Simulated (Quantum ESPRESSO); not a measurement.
## Input and output of a self-consistent single point for a sheet of SnO (4 atoms in the cell) (Quantum ESPRESSO)

Method: PBEsol, GBRV 1.5 ultrasoft (PBESOL) pseudopotentials (plane waves; Quantum ESPRESSO).

Input:

```fortran
&CONTROL
 calculation = 'scf'
 prefix = 'scf'
 outdir = './out'
 pseudo_dir = './'
 verbosity = 'high'
 tprnfor = .true.
 tstress = .true.
/
&SYSTEM
 ibrav = 0
 nat = 4
 ntyp = 2
 ecutwfc = 40
 ecutrho = 200
 occupations = 'smearing'
 smearing = 'fd'
 degauss = 0.0073499
/
&ELECTRONS
 conv_thr = 1.0e-11
 mixing_beta = 0.3
/
ATOMIC_SPECIES
Sn   118.7100  sn_pbesol_v1.4.uspp.F.UPF
O     15.9990  o_pbesol_v1.2.uspp.F.UPF
ATOMIC_POSITIONS {crystal}
Sn    0.49731600   -0.00035500    0.56799600
Sn   -0.00320600    0.50054200    0.43290700
O     0.00144100   -0.00041800    0.49994600
O     0.50444900    0.50023000    0.49915200
K_POINTS {automatic}
8 8 1  0 0 0
CELL_PARAMETERS {angstrom}
   3.72898300     0.00000000     0.00000000
   0.00000000     3.72898300     0.00000000
   0.00000000     0.00000000    16.22535400
```

Output (repeated stretches shortened):

```
     G-vector sticks info
     --------------------
     sticks:   dense  smooth     PW     G-vecs:    dense   smooth      PW
     Sum         793     633    185                72747    51891    8627

     bravais-lattice index     =            0
     lattice parameter (alat)  =       7.0468  a.u.
     unit-cell volume          =    1522.5501 (a.u.)^3
     number of atoms/cell      =            4
     number of atomic types    =            2
     number of electrons       =        40.00
     number of Kohn-Sham states=           24
     kinetic-energy cutoff     =      40.0000  Ry
     charge density cutoff     =     200.0000  Ry
     scf convergence threshold =      1.0E-11
     mixing beta               =       0.3000
     number of iterations used =            8  plain     mixing
     Exchange-correlation= SLA  PW   PSX  PSC
                           (   1   4  10   8   0   0   0)

     crystal axes: (cart. coord. in units of alat)
               a(1) = (   1.000000   0.000000   0.000000 )
               a(2) = (   0.000000   1.000000   0.000000 )
               a(3) = (   0.000000   0.000000   4.351147 )

     reciprocal axes: (cart. coord. in units 2 pi/alat)
               b(1) = (  1.000000  0.000000  0.000000 )
               b(2) = (  0.000000  1.000000  0.000000 )
               b(3) = (  0.000000  0.000000  0.229824 )

     ./sn_pbesol_v1.4.uspp.F.UPF
     Pseudo is Ultrasoft + core correction, Zval = 14.0
     Using radial grid of  891 points,  6 beta functions with:
     Q(r) pseudized with  8 coefficients,  rinner =    1.350   1.350   1.350
                                                       1.350   1.350

     ./o_pbesol_v1.2.uspp.F.UPF
     Pseudo is Ultrasoft + core correction, Zval =  6.0
     Using radial grid of  737 points,  5 beta functions with:
     Q(r) pseudized with  8 coefficients,  rinner =    0.900   0.900   0.900
                                                       0.900   0.900

     atomic species   valence    mass     pseudopotential
     Sn               14.00   118.71000     Sn( 1.00)
     O                 6.00    15.99900     O ( 1.00)

     No symmetry found

   Cartesian axes

     site n.     atom                  positions (alat units)
         1        Sn     tau(   1) = (   0.4973160  -0.0003550   2.4714342  )
         2        Sn     tau(   2) = (  -0.0032060   0.5005420   1.8836421  )
         3        O      tau(   3) = (   0.0014410  -0.0004180   2.1753386  )
         4        O      tau(   4) = (   0.5044490   0.5002300   2.1718838  )

   Crystallographic axes

     site n.     atom                  positions (cryst. coord.)
         1        Sn     tau(   1) = (  0.4973160 -0.0003550  0.5679960  )
         2        Sn     tau(   2) = ( -0.0032060  0.5005420  0.4329070  )
         3        O      tau(   3) = (  0.0014410 -0.0004180  0.4999460  )
         4        O      tau(   4) = (  0.5044490  0.5002300  0.4991520  )

     number of k points=    34  Fermi-Dirac smearing, width (Ry)=  0.0073
                       cart. coord. in units 2pi/alat
        k(    1) = (   0.0000000   0.0000000   0.0000000), wk =   0.0312500
        k(    2) = (   0.0000000   0.1250000   0.0000000), wk =   0.0625000
        k(    3) = (   0.0000000   0.2500000   0.0000000), wk =   0.0625000
   [... 31 lines left out ...]

     Dense  grid:    72747 G-vectors     FFT dimensions: (  32,  32, 144)

     Smooth grid:    51891 G-vectors     FFT dimensions: (  30,  30, 125)

     Initial potential from superposition of free atoms

     starting charge      37.9999, renormalised to      40.0000

     negative rho (up, down):  2.922E-04 0.000E+00

     Self-consistent Calculation

     iteration #  1     ecut=    40.00 Ry     beta= 0.30
     Davidson diagonalization with overlap

---- Real-time Memory Report at c_bands before calling an iterative solver
           269 MiB given to the printing process from OS
           124 MiB allocation reported by mallinfo(arena+hblkhd)
------------------
     ethr =  1.00E-02,  avg # of iterations =  7.2

     negative rho (up, down):  7.675E-05 0.000E+00

     total energy              =    -382.31774463 Ry
     estimated scf accuracy    <       1.44688204 Ry

     iteration #  2     ecut=    40.00 Ry     beta= 0.30
     Davidson diagonalization with overlap

---- Real-time Memory Report at c_bands before calling an iterative solver
           374 MiB given to the printing process from OS
           152 MiB allocation reported by mallinfo(arena+hblkhd)
------------------
     ethr =  3.62E-03,  avg # of iterations =  1.9

     negative rho (up, down):  9.908E-05 0.000E+00

     total energy              =    -382.22628992 Ry
     estimated scf accuracy    <       0.30035498 Ry

     iteration #  3     ecut=    40.00 Ry     beta= 0.30
     Davidson diagonalization with overlap

---- Real-time Memory Report at c_bands before calling an iterative solver
           376 MiB given to the printing process from OS
           153 MiB allocation reported by mallinfo(arena+hblkhd)
------------------
     ethr =  7.51E-04,  avg # of iterations =  5.0

     negative rho (up, down):  9.166E-05 0.000E+00

     total energy              =    -382.32491721 Ry
     estimated scf accuracy    <       0.01442137 Ry

   [... 13 blocks of this kind left out ...]

     iteration # 17     ecut=    40.00 Ry     beta= 0.30
     Davidson diagonalization with overlap

---- Real-time Memory Report at c_bands before calling an iterative solver
           387 MiB given to the printing process from OS
           165 MiB allocation reported by mallinfo(arena+hblkhd)
------------------
     ethr =  2.54E-13,  avg # of iterations =  6.0

     negative rho (up, down):  1.681E-04 0.000E+00

     total energy              =    -382.32867604 Ry
     estimated scf accuracy    <          4.2E-10 Ry

     iteration # 18     ecut=    40.00 Ry     beta= 0.30
     Davidson diagonalization with overlap

---- Real-time Memory Report at c_bands before calling an iterative solver
           387 MiB given to the printing process from OS
           165 MiB allocation reported by mallinfo(arena+hblkhd)
------------------
     ethr =  2.54E-13,  avg # of iterations =  4.9

     negative rho (up, down):  1.684E-04 0.000E+00

     End of self-consistent calculation

          k = 0.0000 0.0000 0.0000 (  6445 PWs)   bands (ev):

   -22.1239 -21.4520 -21.4471 -21.4460 -21.4298 -21.3961 -21.3418 -21.2741
   -21.2689 -21.2622 -20.8077 -17.5786  -8.6655  -6.9039  -6.8914  -4.6882
    -3.8360  -3.6327  -3.6058  -1.1517   1.6495   2.0665   4.1768   4.5069

     occupation numbers
     1.0000   1.0000   1.0000   1.0000   1.0000   1.0000   1.0000   1.0000
     1.0000   1.0000   1.0000   1.0000   1.0000   1.0000   1.0000   1.0000
     1.0000   1.0000   1.0000   1.0000   0.0000   0.0000   0.0000   0.0000

          k = 0.0000 0.1250 0.0000 (  6454 PWs)   bands (ev):

   -22.1175 -21.5685 -21.4474 -21.4285 -21.4208 -21.4012 -21.3666 -21.2727
   -21.2657 -21.2478 -20.5973 -17.6720  -8.6468  -6.8786  -6.7948  -5.1321
    -4.0057  -3.7827  -3.3628  -1.1221   2.0372   2.4472   3.9224   4.4072

     occupation numbers
     1.0000   1.0000   1.0000   1.0000   1.0000   1.0000   1.0000   1.0000
     1.0000   1.0000   1.0000   1.0000   1.0000   1.0000   1.0000   1.0000
     1.0000   1.0000   1.0000   1.0000   0.0000   0.0000   0.0000   0.0000

   [... 32 blocks of this kind left out ...]

     the Fermi energy is     0.4260 ev

!    total energy              =    -382.32867604 Ry
     estimated scf accuracy    <          1.4E-12 Ry
     smearing contrib. (-TS)   =      -0.00000006 Ry
     internal energy E=F+TS    =    -382.32867598 Ry

     The total energy is F=E-TS. E is the sum of the following terms:
     one-electron contribution =   -1392.80857698 Ry
     hartree contribution      =     710.52095005 Ry
     xc contribution           =     -99.75501367 Ry
     ewald contribution        =     399.71396463 Ry

     convergence has been achieved in  18 iterations

     negative rho (up, down):  1.684E-04 0.000E+00

     Forces acting on atoms (cartesian axes, Ry/au):

     atom    1 type  1   force =     0.00363468    0.00061467    0.06947890
     atom    2 type  1   force =     0.00733570   -0.00102314   -0.08825081
     atom    3 type  2   force =    -0.00168963    0.00120621    0.00673335
     atom    4 type  2   force =    -0.00928076   -0.00079774    0.01203855

     Total force =     0.113865     Total SCF correction =     0.000009

     negative rho (up, down):  1.684E-04 0.000E+00
          total   stress  (Ry/bohr**3)                   (kbar)     P=       28.65
   0.00019422   0.00000004  -0.00000478           28.57        0.01       -0.70
   0.00000004   0.00017759   0.00000224            0.01       26.12        0.33
  -0.00000478   0.00000224   0.00021249           -0.70        0.33       31.26

   JOB DONE.
```

The run converged in 18 iterations.

The starting cell was generated: these elements placed on a structure prototype, without a prior relaxation; it need not be a known phase or ordering of this composition. Its atoms were displaced at random. Forces in this geometry exceed 1 eV/Å.

Cost on one core of a shared machine: roughly 2 min.
